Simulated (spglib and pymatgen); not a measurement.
Ta6Co16Ge7: a form to analyse

A powder of Ta₆Co₁₆Ge₇ is cubic.

Simulated powder pattern, Cu Kα, λ = 1.54184 Å (kinematic, ideal powder, no thermal factors, no anomalous dispersion; the 18 strongest lines at most, above 1 %, up to 2θ = 90°):

| 2θ (°) | I/Imax (%) |
|---|---|
| 27.39 | 15 |
| 31.73 | 17 |
| 34.67 | 26 |
| 39.12 | 37 |
| 41.60 | 100 |
| 45.49 | 100 |
| 48.42 | 19 |
| 58.43 | 13 |
| 63.33 | 22 |
| 66.29 | 7.6 |
| 68.03 | 14 |
| 70.89 | 26 |
| 72.58 | 13 |
| 77.02 | 8.3 |
| 77.57 | 10 |
| 84.08 | 8.1 |
| 85.69 | 18 |
| 89.98 | 20 |

What lattice and cell parameters give these lines?

With 1/d² = (h² + k² + l²)/a², the values of sin²θ stand in the ratios 12 : 16 : 19 : 24 : 27 : 32 : 36 : 51 : 59 : 64 : 67 : 72 : 75 : 83 : 84 : 96 : 99 : 107. Centring F, a = 11.2795 Å, b = 11.2795 Å, c = 11.2795 Å, α = 90.00°, β = 90.00°, γ = 90.00°. Lines: 27.39° (222), 31.73° (400), 34.67° (331), 39.12° (422), 41.60° (511)+(333), 45.49° (440), 48.42° (600)+(442), 58.43° (551)+(711), 63.33° (731)+(553), 66.29° (800), 68.03° (733), 70.89° (822)+(660), 72.58° (555)+(751), 77.02° (753)+(911), 77.57° (842), 84.08° (844), 85.69° (933)+(771), 89.98° (773)+(951). The structure behind the pattern has space group Fm-3m (No. 225); the lines alone need not fix it.

The structure is the DFT-relaxed one (GGA, GGA+U or r2SCAN) of Materials Project entry mp-672652. By spglib and pymatgen, symprec 0.01 Å.
